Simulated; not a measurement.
# Si2WN4 (monolayer): converging the G0W0 gap

How do accuracy and time trade against each other in G0W0 on Si2WN4 (monolayer)?

Method: G0W0 on PBE, plane waves, PAW; PAW set soft_1.

Most raw output is cut from this account.

## Step 1: Set-up

The cell holds 7 atoms: 1 W, 4 N and 2 Si. Its edges and angles: a = 2.914 Å, b = 2.914 Å, c = 37.200 Å, α = 90.0°, β = 90.0°, γ = 120.0°. It derives from N4Si2W1. Vacuum lies along c.

Coordinates:

```xyz
7
Lattice="2.9140 0.0000 0.0000 -1.4570 2.5236 0.0000 0.0000 0.0000 37.2000" Properties=species:S:1:pos:R:3
W     0.0000    0.0000   18.6000
N     0.0000    1.6824   19.8542
N     0.0000    1.6824   17.3458
Si    0.0000    1.6824   21.6019
Si    0.0000    1.6824   15.5981
N     1.4570    0.8412   22.1060
N     1.4570    0.8412   15.0940
```

The structure was relaxed with PBE. The runs that relaxed it are not among those shown. Spin-orbit coupling is left out unless a step names it. The Coulomb interaction is cut off across the vacuum.

## Step 2: 66 empty bands, screening to 22.5 eV

G0W0 replaces the xc potential by the self-energy, built once from these orbitals. Only a window of levels is corrected, while the sums run over the empty bands that the input names. This step takes PAW set soft_1 files.

The input, input.yaml:

```yaml
crystal:
  lattice:
    - [2.9139583244, 0.0, 0.0]
    - [-1.4569791622, 2.5235619345, 0.0]
    - [0.0, 0.0, 37.2]
  atoms:
    - { symbol: W, position: [0.0, 0.0, 0.5] }
    - { symbol: "N", position: [0.3333333333, 0.6666666667, 0.5337160717] }
    - { symbol: "N", position: [0.3333333333, 0.6666666667, 0.4662839283] }
    - { symbol: Si, position: [0.3333333333, 0.6666666667, 0.5806952339] }
    - { symbol: Si, position: [0.3333333333, 0.6666666667, 0.4193047661] }
    - { symbol: "N", position: [0.6666666667, 0.3333333333, 0.5942480184] }
    - { symbol: "N", position: [0.6666666667, 0.3333333333, 0.4057519816] }
  periodic: [true, true, false]
kpoints:
  mp_grid: { grid: [9, 9, 1] }
hamiltonian:
  xc: pbe
  pseudopotentials: { kind: paw, paw: { folder: soft_1 } }
scf:
  occupations: { method: fixed }
gw:
  n_empty_bands: 66
  ecut_chi: 22.5
  qp_bands: [v2, c2]
  qp_kpoints: band_edges
  screening: { model: contour_deformation }
```

Launch:

```sh
> dft run input.yaml --threads 3 --pin off --max-ram 92160MiB --backend cuda --events-out ev --progress --plain --runs-dir out --devices 1 --max-vram 13GiB
```

Elapsed: 12 s, on 1 × NVIDIA H100 80GB HBM3 (shared by 6 runs) with 3 threads of AMD EPYC 7R13 (Zen 3), shared host; peak memory 1.2 GiB; 17 s of CPU time.

Numbers from this step:

```
bands summed                                 : 87
plane waves in the screening matrix          : 29
q-points in the mesh                         : 81
G0W0 gap on the mesh                         : 3.055 eV
k of the valence top                         : 0, 0, 0
k of the conduction bottom                   : 0.3333, 0.3333, 0
starting gap on the mesh                     : 2.049 eV
Z at the valence top                         : 0.7909
Z at the conduction bottom                   : 0.7920
least direct G0W0 gap on the computed points : 3.284 eV
```

The gap on the mesh goes from 2.05 eV to 3.06 eV, a correction of +1.01 eV. Between the two edge states, bare exchange in place of the xc potential would open the gap by 5.13 eV, and correlation takes back 4.13 eV.

## Step 3: 187 empty bands, screening to 45 eV

Another rung: the empty bands reach about as high as the screening cutoff, so the two stay in balance.

Edit input.yaml of step 2 so:

```diff
@@ -22,4 +22,4 @@
 gw:
-  n_empty_bands: 66
-  ecut_chi: 22.5
+  n_empty_bands: 187
+  ecut_chi: 45.0
   qp_bands: [v2, c2]
```

Elapsed: 27 s, on 1 × NVIDIA H100 80GB HBM3 (shared by 6 runs) with 3 threads; peak memory 1.4 GiB; 47 s of CPU time.

This step gave:

```
bands summed                                 : 208
plane waves in the screening matrix          : 215
q-points in the mesh                         : 81
G0W0 gap on the mesh                         : 2.977 eV
k of the valence top                         : 0, 0, 0
k of the conduction bottom                   : 0.3333, 0.3333, 0
starting gap on the mesh                     : 2.049 eV
Z at the valence top                         : 0.7809
Z at the conduction bottom                   : 0.7816
least direct G0W0 gap on the computed points : 3.223 eV
```

Against the run with 9×9×1 mesh, 66 empty bands, screening to 22.5 eV, PAW set soft_1 files, the gap moves by −0.08 eV.

## Step 4: 403 empty bands, screening to 75 eV

Edit input.yaml of step 3 so:

```diff
@@ -21,5 +21,6 @@
   occupations: { method: fixed }
+  convergence: { dr2_threshold: 1.0e-10 }
 gw:
-  n_empty_bands: 187
-  ecut_chi: 45.0
+  n_empty_bands: 403
+  ecut_chi: 75.0
   qp_bands: [v2, c2]
```

Elapsed: 44 s, on 1 × NVIDIA H100 80GB HBM3 (shared by 6 runs) with 3 threads; peak memory 1.9 GiB.

Numbers from this step:

- bands summed: 424
- plane waves in the screening matrix: 389
- G0W0 gap on the mesh: 2.944 eV
- k of the valence top: 0, 0, 0
- k of the conduction bottom: 0.3333, 0.3333, 0
- starting gap on the mesh: 2.049 eV
- least direct G0W0 gap on the computed points: 3.222 eV

Against the run with 9×9×1 mesh, 187 empty bands, screening to 45 eV, PAW set soft_1 files, the gap moves by −0.03 eV.

## Step 5: 741 empty bands, screening to 112.5 eV

Edit input.yaml of step 4 so:

```diff
@@ -21,6 +21,5 @@
   occupations: { method: fixed }
-  convergence: { dr2_threshold: 1.0e-10 }
 gw:
-  n_empty_bands: 403
-  ecut_chi: 75.0
+  n_empty_bands: 741
+  ecut_chi: 112.5
   qp_bands: [v2, c2]
```

The job ended after 2.3 min (1 × NVIDIA H100 80GB HBM3 (shared by 6 runs) with 3 threads; peak memory 3.3 GiB; 4.3 min of CPU time).

This step gave:

```yaml
bands_summed: 762
plane_waves_in_the_screening_matrix: 791
g0w0_gap_on_the_mesh: 2.960 eV
k_of_the_valence_top: 0, 0, 0
k_of_the_conduction_bottom: 0.3333, 0.3333, 0
starting_gap_on_the_mesh: 2.049 eV
least_direct_g0w0_gap_on_the_computed_points: 3.252 eV
```

Against the run with 9×9×1 mesh, 403 empty bands, screening to 75 eV, PAW set soft_1 files, the gap moves by +0.016 eV.

## Step 6: Changing the k mesh: 6×6×1 mesh, 187 empty bands, screening to 45 eV, PAW set soft_1 files

A second mesh at equal bands and cutoff isolates the sampling error. Bands and cutoff differ from the step before, so it is read against an earlier run that matches them.

Edit input.yaml of step 5 so:

```diff
@@ -15,3 +15,3 @@
 kpoints:
-  mp_grid: { grid: [9, 9, 1] }
+  mp_grid: { grid: [6, 6, 1] }
 hamiltonian:
@@ -22,4 +22,4 @@
 gw:
-  n_empty_bands: 741
-  ecut_chi: 112.5
+  n_empty_bands: 187
+  ecut_chi: 45.0
   qp_bands: [v2, c2]
```

Elapsed: 12 s, on 1 × NVIDIA H100 80GB HBM3 (shared by 6 runs) with 3 threads; peak memory 1.3 GiB; 14 s of CPU time.

Numbers from this step:

```
bands summed                                 : 208
plane waves in the screening matrix          : 215
G0W0 gap on the mesh                         : 2.958 eV
k of the valence top                         : 0, 0, 0
k of the conduction bottom                   : 0.3333, 0.3333, 0
starting gap on the mesh                     : 2.049 eV
least direct G0W0 gap on the computed points : 3.217 eV
```

Against the run with 9×9×1 mesh, 187 empty bands, screening to 45 eV, PAW set soft_1 files, the gap moves by −0.019 eV.

## Step 7: Changing the k mesh: 3×3×1 mesh, 187 empty bands, screening to 45 eV, PAW set soft_1 files

Edit input.yaml of step 6 so:

```diff
@@ -15,3 +15,3 @@
 kpoints:
-  mp_grid: { grid: [6, 6, 1] }
+  mp_grid: { grid: [3, 3, 1] }
 hamiltonian:
```

The job ended after 7.1 s (1 × NVIDIA H100 80GB HBM3 (shared by 6 runs) with 3 threads; peak memory 1.1 GiB; 7.6 s of CPU time).

This step gave:

```
bands summed                                 : 208
plane waves in the screening matrix          : 215
G0W0 gap on the mesh                         : 2.638 eV
k of the valence top                         : 0, 0, 0
k of the conduction bottom                   : 0.3333, 0.3333, 0
starting gap on the mesh                     : 2.037 eV
least direct G0W0 gap on the computed points : 2.948 eV
```

Against the run with 6×6×1 mesh, 187 empty bands, screening to 45 eV, PAW set soft_1 files, the gap moves by −0.32 eV.

## Step 8: Changing the k mesh: 12×12×1 mesh, 187 empty bands, screening to 45 eV, PAW set soft_1 files

Edit input.yaml of step 7 so:

```diff
@@ -15,3 +15,3 @@
 kpoints:
-  mp_grid: { grid: [3, 3, 1] }
+  mp_grid: { grid: [12, 12, 1] }
 hamiltonian:
```

Elapsed: 60 s, on 1 × NVIDIA H100 80GB HBM3 (shared by 6 runs) with 3 threads; peak memory 1.6 GiB.

Numbers from this step:

* bands summed: 208
* plane waves in the screening matrix: 215
* G0W0 gap on the mesh: 2.977 eV
* k of the valence top: 0, 0, 0
* k of the conduction bottom: 0.3333, 0.3333, 0
* starting gap on the mesh: 2.049 eV
* least direct G0W0 gap on the computed points: 3.219 eV

Against the run with 3×3×1 mesh, 187 empty bands, screening to 45 eV, PAW set soft_1 files, the gap moves by +0.34 eV.

## Step 9: Convergence and cost

Times are wall times on 1 × NVIDIA H100 80GB HBM3 (shared by 6 runs) with 3 threads of AMD EPYC 7R13 (Zen 3), shared host, good to a factor of about two.

```csv
mesh,files,frequency,bands summed,cutoff (eV),start (eV),G0W0 (eV),time,host memory (GiB)
9×9×1,PAW set soft_1,contour deformation,87,22.5,2.049,3.055,12 s,1.2
9×9×1,PAW set soft_1,contour deformation,208,45,2.049,2.977,27 s,1.4
9×9×1,PAW set soft_1,contour deformation,424,75,2.049,2.944,44 s,1.9
9×9×1,PAW set soft_1,contour deformation,762,112.5,2.049,2.960,2.3 min,3.3
6×6×1,PAW set soft_1,contour deformation,208,45,2.049,2.958,12 s,1.3
3×3×1,PAW set soft_1,contour deformation,208,45,2.037,2.638,7.1 s,1.1
12×12×1,PAW set soft_1,contour deformation,208,45,2.049,2.977,60 s,1.6
```

The parts of the quasiparticle energy at the two band edges (eV; QP = start + Σx + Σc − Vxc):

| run | edge | start | Σx | Σc | Vxc | Z | QP |
| --- | --- | --- | --- | --- | --- | --- | --- |
| 87 bands | valence top | -5.11 | -20.52 | 1.61 | -19.40 | 0.79 | -4.63 |
| 87 bands | conduction bottom | -3.06 | -16.77 | -2.51 | -20.78 | 0.79 | -1.57 |
| 208 bands | valence top | -5.11 | -20.52 | 1.28 | -19.40 | 0.78 | -4.96 |
| 208 bands | conduction bottom | -3.06 | -16.77 | -2.93 | -20.78 | 0.78 | -1.98 |
| 424 bands | valence top | -5.11 | -20.52 | 1.01 | -19.40 | 0.77 | -5.23 |
| 424 bands | conduction bottom | -3.06 | -16.77 | -3.23 | -20.78 | 0.78 | -2.28 |
| 762 bands | valence top | -5.11 | -20.52 | 0.80 | -19.40 | 0.77 | -5.44 |
| 762 bands | conduction bottom | -3.06 | -16.77 | -3.42 | -20.78 | 0.77 | -2.48 |

## Step 10: Summary of results

```yaml
87_bands_22p5_ev: 3.055 eV
208_bands_45_ev: 2.977 eV
424_bands_75_ev: 2.944 eV
762_bands_112p5_ev: 2.960 eV
mesh_and_start: 9×9×1, PBE
```

What this shows: From 87 to 762 bands the gap moves by −0.09 eV while the time grows 12-fold. Σc changes by −0.82 eV at the valence top and −0.91 eV at the conduction bottom, so the levels themselves move more than the gap between them. The gap turns back along the series, so no limit is drawn from it. On the 6×6×1 mesh in place of 9×9×1 the gap differs by −0.02 eV, of which −0.0003 eV is already in the start. On the 3×3×1 mesh in place of 9×9×1 the gap differs by −0.34 eV, of which −0.01 eV is already in the start. On the 12×12×1 mesh in place of 9×9×1 the gap differs by +0.001 eV, of which +0.00 eV is already in the start. The mesh in the plane is coarse for a sheet; gap and any exciton binding can still move on denser ones. The many-body steps are scalar-relativistic: spin-orbit coupling is not in them.

[Paths, hosts, dates, memory and timing lines, banners, echoed tables and standing remarks are left out of the program output.]

[Logs are printed without paths, hosts, clocks, repeated set-up lines and the standing remarks that a program may print on its own settings, such as how far it seeks lower states.]

[Runs of the session that timed out or met a known fault of the program may be left out.]

[Cells called generated may have been cut or substituted from an entry of the Crystallography Open Database or the Materials Project.]

[Hosts, paths, dates, database ids (printed as entryN), source tags and the programs' standing remarks are cut or masked in the printed files.]
